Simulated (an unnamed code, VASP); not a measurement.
# BiRuO3: VASP beside the unnamed code, part 2 of 2

Wanted: the spread between two codes on one cell, functional and k mesh. Of the first pair: The structure shown is the start of the unnamed-code relaxation below; VASP solves that cell, so the two are compared at the walk's first step.

VASP 6.6.1 and the unnamed code.

So far: The starting structure; the unnamed code: relaxation, PBE; VASP: single point, PBE, start cell, pair 1.

**4. Comparison**

Known differences besides the potentials themselves: the unnamed code cuts the interaction across the vacuum, VASP repeats the sheet with a dipole correction (LDIPOL); the data sets hold 49 valence electrons in the unnamed code (on its default PAW (the set named soft_2) files) and 47 in VASP; the cutoff is 420 eV in the unnamed code and 520 eV in VASP. Total energies have different zeros and are not compared.

Forces (eV/Å; atoms numbered as in POSCAR):

| atom | unnamed code x, y, z | VASP x, y, z |
| --- | --- | --- |
| Bi1 | 0.000, 0.000, 0.228 | 0.000, 0.000, 0.247 |
| Ru2 | 0.000, 0.000, -5.708 | 0.000, 0.000, -5.613 |
| O3 | 0.000, 0.000, 0.040 | 0.000, 0.000, 0.043 |
| O4 | 0.000, 0.000, 0.040 | 0.000, 0.000, 0.043 |
| O5 | 0.000, 0.000, 5.399 | 0.000, 0.000, 5.280 |

The forces differ by 40 meV/Å r.m.s., which is 2.0 % of the r.m.s. force of 1.991 eV/Å (both taken over all components). Where the cell holds vacuum, a pressure given here is an average over it and none of the material.

**5. The unnamed code: relaxation, PBE**

This run makes the geometry at which the two programs are then compared.

The structure compared here is the end of the unnamed-code relaxation.

This is the run of step 2 again, met here at its other cell.

**6. VASP: single point, PBE, relaxed cell, pair 2**

The same cell, functional, mesh and smearing now go to VASP, with its own data sets.

INCAR

```
SYSTEM = BiRuO3
PREC = Accurate
ENCUT = 520
EDIFF = 1E-06
NELM = 120
ISMEAR = -1
SIGMA = 0.05
LREAL = .FALSE.
ALGO = Normal
GGA = PE
NBANDS = 29
LASPH = .TRUE.
LORBIT = 11
LWAVE = .FALSE.
LCHARG = .FALSE.
ISIF = 2
LDIPOL = .TRUE.
IDIPOL = 3
DIPOL = 0.5 0.5 0.32
LVHAR = .TRUE.
GGA_COMPAT = .FALSE.
NELMDL = -8
KPAR = 2
```

POSCAR

```
BiRuO3
1.0
    3.6980167776      0.0000000000      0.0000000000
    0.0000000000      3.6980167776      0.0000000000
    0.0000000000      0.0000000000     31.8896384799
Bi Ru O
1 1 3
Direct
    0.0000000000      0.0000000000      0.3817096167
    0.5000000000      0.5000000000      0.3048986486
    0.5000000000      0.0000000000      0.3296217932
    0.0000000000      0.5000000000      0.3296217932
    0.5000000000      0.5000000000      0.2520602303
```

KPOINTS

```
Automatic mesh
0
Gamma
7 7 1
0 0 0
```

The projector-augmented-wave data sets are Bi_d, Ru_pv and O (PBE family, release 64).

Started as:

```bash
$ mpirun -np 2 vasp_std
```

Numbers of over 12 decimals in the logs are rounded to 6 here.

Log:

```text
[... set-up lines as in an earlier step ...]
 entering main loop
       N       E                     dE             d eps       ncg     rms          rms(c)
DAV:   1     0.451105530920E+03    0.45111E+03   -0.21149E+04   748   0.124E+03
DAV:   2     0.420221410992E+02   -0.40908E+03   -0.39424E+03   726   0.312E+02
DAV:   3    -0.332768436979E+02   -0.75299E+02   -0.73581E+02   731   0.140E+02
DAV:   4    -0.371893880480E+02   -0.39125E+01   -0.37774E+01   782   0.364E+01
[...]
DAV:  29    -0.301447741867E+02   -0.27316E-05   -0.13430E-07   453   0.138E-03    0.375E-04
DAV:  30    -0.301447756902E+02   -0.15036E-05   -0.44078E-08   404   0.814E-04    0.364E-04
DAV:  31    -0.301447762620E+02   -0.57182E-06   -0.15593E-08   360   0.490E-04
   1 F= -.30144776E+02 E0= -.30121171E+02  d E =-.472101E-01
```

Parts of OUTCAR (step 6):

```text
  Total       -0.0036970     -0.0036970      0.4335202      0.0000000      0.0000000     -0.0000000
  in kB       -0.0135821     -0.0135821      1.5926947      0.0000000      0.0000000     -0.0000000
  external PRESSURE =       0.5218435 kB  Pullay stress =       0.0000000 kB

 POSITION                                       TOTAL-FORCE (eV/Angst)
 -----------------------------------------------------------------------------------
      0.00000      0.00000     12.17258         0.000000      0.000000     -0.002991
      1.84901      1.84901      9.72311        -0.000000     -0.000000      0.273086
      1.84901      0.00000     10.51152         0.000000      0.000000      0.013519
      0.00000      1.84901     10.51152         0.000000      0.000000      0.013519
      1.84901      1.84901      8.03811         0.000000      0.000000     -0.297134
 -----------------------------------------------------------------------------------
    total drift:                                0.000000      0.000000     -0.000511

  FREE ENERGIE OF THE ION-ELECTRON SYSTEM (eV)
  ---------------------------------------------------
  free  energy   TOTEN  =       -30.1447762620 eV

  energy  without entropy=      -30.0975661122  energy(sigma->0) =      -30.12117119

[... 1 part as in an earlier step ...]

[... 2 further parts left out ...]
[key lines of the parts left out:]
E-fermi :  -2.8882
```

**7. Comparison**

What differs besides the data sets and the points named for the pairs above, as far as they apply: the data sets hold 49 valence electrons in the unnamed code (on its default PAW (the set named soft_2) files) and 47 in VASP. Total energies have different zeros and are not compared.

Forces (eV/Å; atoms numbered as in POSCAR):

| atom | unnamed code x, y, z | VASP x, y, z |
| --- | --- | --- |
| Bi1 | 0.000, 0.000, -0.004 | 0.000, 0.000, -0.003 |
| Ru2 | 0.000, 0.000, -0.005 | 0.000, 0.000, 0.273 |
| O3 | 0.000, 0.000, 0.005 | 0.000, 0.000, 0.014 |
| O4 | 0.000, 0.000, 0.005 | 0.000, 0.000, 0.014 |
| O5 | 0.000, 0.000, -0.001 | 0.000, 0.000, -0.297 |

The forces differ by 105 meV/Å r.m.s., where the r.m.s. force is 0.002 eV/Å in the unnamed code and 0.104 eV/Å in VASP: the atoms lie near their places of rest in the unnamed code, so a percentage would say little (all taken over all components). Where the cell holds vacuum, a pressure given here is an average over it and none of the material.

**8. What the set-up changes**

Further runs change the set-up of one program: the unnamed code's method, potentials or start, or VASP's data sets, cutoff or form of LDA. The table gives that difference for each run.

| run | r.m.s. force difference (meV/Å) |
| --- | --- |
| as above | 105 |
| VASP with the data sets Bi_d, Ru_sv and O | 17 |

**9. Summary of results**

```
r.m.s. force difference (single point, PBE, start cell, pair 1)   : 2.0 % of the r.m.s. force
r.m.s. force difference (single point, PBE, relaxed cell, pair 2) : 105 meV/Å
```

**Reading.** The r.m.s. force difference is 105 meV/Å (single point, PBE, relaxed cell, pair 2), beyond the 12 meV/Å picked in this series as the mark of a large difference. The data sets hold unlike numbers of valence electrons (49 in the unnamed code and 47 in VASP), so part of the differences may come from the potentials. Single point, PBE, relaxed cell, pair 2, VASP with the data sets Bi_d, Ru_sv and O: r.m.s. force difference goes from 105 to 17 meV/Å. 3 further pairs of this series are not shown here. Such differences can come from data sets, numerical settings and the points named under the comparisons, not from the functional's error against experiment.

[Lines on the potential files, build, host, timing and source positions are cut from VASP's logs without a mark.]

[Logs are printed without paths, hosts, clocks, repeated set-up lines and the standing remarks that a program may print on its own settings, such as how far it seeks lower states.]

[Hosts, paths, dates, database ids (printed as entryN), source tags and the programs' standing remarks are cut or masked in the printed files.]

[VASP runs that did not converge can be left out without a line of their own.]
